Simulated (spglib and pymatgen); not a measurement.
**GdIn2Ni9 in P4/mbm**

Space group P4/mbm (No. 127); a = b = 8.164 Å, c = 4.829 Å, α = β = γ = 90.00°

```csv
atom,site,symmetry,x,y,z
Gd,2a,4/m..,0.0000,0.0000,0.0000
In,4g,m.2m,0.1244,0.3756,0.0000
Ni,2c,m.mm,0.0000,0.5000,0.5000
Ni,8j,m..,0.0647,0.2071,0.5000
Ni,8k,..m,0.3235,0.1765,0.2526
```

Expand the sites to the full conventional cell.

24 atoms, in fractional coordinates:

```json
[
 {"atom": "Gd", "x": "0.0000", "y": "0.0000", "z": "0.0000"},
 {"atom": "Gd", "x": "0.5000", "y": "0.5000", "z": "0.0000"},
 {"atom": "In", "x": "0.1244", "y": "0.3756", "z": "0.0000"},
 {"atom": "In", "x": "0.3756", "y": "0.8756", "z": "0.0000"},
 {"atom": "In", "x": "0.6244", "y": "0.1244", "z": "0.0000"},
 {"atom": "In", "x": "0.8756", "y": "0.6244", "z": "0.0000"},
 {"atom": "Ni", "x": "0.0000", "y": "0.5000", "z": "0.5000"},
 {"atom": "Ni", "x": "0.5000", "y": "0.0000", "z": "0.5000"},
 {"atom": "Ni", "x": "0.0647", "y": "0.2071", "z": "0.5000"},
 {"atom": "Ni", "x": "0.2071", "y": "0.9353", "z": "0.5000"},
 {"atom": "Ni", "x": "0.2929", "y": "0.4353", "z": "0.5000"},
 {"atom": "Ni", "x": "0.4353", "y": "0.7071", "z": "0.5000"},
 {"atom": "Ni", "x": "0.5647", "y": "0.2929", "z": "0.5000"},
 {"atom": "Ni", "x": "0.7071", "y": "0.5647", "z": "0.5000"},
 {"atom": "Ni", "x": "0.7929", "y": "0.0647", "z": "0.5000"},
 {"atom": "Ni", "x": "0.9353", "y": "0.7929", "z": "0.5000"},
 {"atom": "Ni", "x": "0.1765", "y": "0.6765", "z": "0.2526"},
 {"atom": "Ni", "x": "0.1765", "y": "0.6765", "z": "0.7474"},
 {"atom": "Ni", "x": "0.3235", "y": "0.1765", "z": "0.2526"},
 {"atom": "Ni", "x": "0.3235", "y": "0.1765", "z": "0.7474"},
 {"atom": "Ni", "x": "0.6765", "y": "0.8235", "z": "0.2526"},
 {"atom": "Ni", "x": "0.6765", "y": "0.8235", "z": "0.7474"},
 {"atom": "Ni", "x": "0.8235", "y": "0.3235", "z": "0.2526"},
 {"atom": "Ni", "x": "0.8235", "y": "0.3235", "z": "0.7474"}
]
```

The structure is the DFT-relaxed one (GGA, GGA+U or r2SCAN) of Materials Project entry mp-1191355. (spglib and pymatgen; tolerance 0.01 Å.)
